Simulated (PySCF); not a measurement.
Gas-phase reaction: 2 SiF₄.NH₃ + trisilylamine = 3 H₃SiNH₂ + 2 SiF₄

Method: PySCF energies plus ideal-gas RRHO corrections (1 bar). † marks an energy on the PBE0/def2-TZVP geometry and frequencies; other levels use their own. MP2 freezes the core. 6-31G* has spherical d functions here. All species are closed-shell singlets. B3LYP is the form with VWN-RPA correlation. Adducts (SiF₄.NH₃) have no counterpoise correction, and HF, PBE, BLYP, B3LYP and PBE0 lack dispersion. SiF₄.NH₃, H₃SiNH₂: computed as isolated molecules; such fragments, hydroxides, amides, oligomers or adducts are transient or little studied in the gas. MP2 isn't extrapolated to the basis-set limit; its ΔH°(298 K) is 150.9 kJ in def2-SVP and 85.0 kJ in def2-TZVPP. The harmonic model lacks anharmonicity and excited electronic states, which grow with temperature; levels with a mode under 35 cm⁻¹ are left out. Internal rotation in SiF₄.NH₃, trisilylamine, H₃SiNH₂ is treated as a harmonic vibration of one conformer, which makes the entropy rough.

```
level               ΔE electronic, kJ  ΔH°(298 K), kJ  ΔS°(298 K), J/K  ΔG°(1600 K), kJ
------------------  -----------------  --------------  ---------------  ---------------
B3LYP/6-31G*                      118              94              304             -364
HF/6-31G*                          92              65              320             -421
HF/def2-TZVP†                      32               9              313             -465
MP2/def2-TZVPP†                   108              85              313             -389
PBE/def2-TZVP†                     98              76              313             -398
PBE0/def2-SVP†                    178             155              313             -319
PBE0/def2-TZVP                    104              81              313             -392
LDA/def2-TZVP†                    184             161              313             -313
ωB97X-V/def2-TZVP†                118              96              313             -378
```
ΔH° is lowest at HF/def2-TZVP† and highest at LDA/def2-TZVP†. No reference value is set beside these.
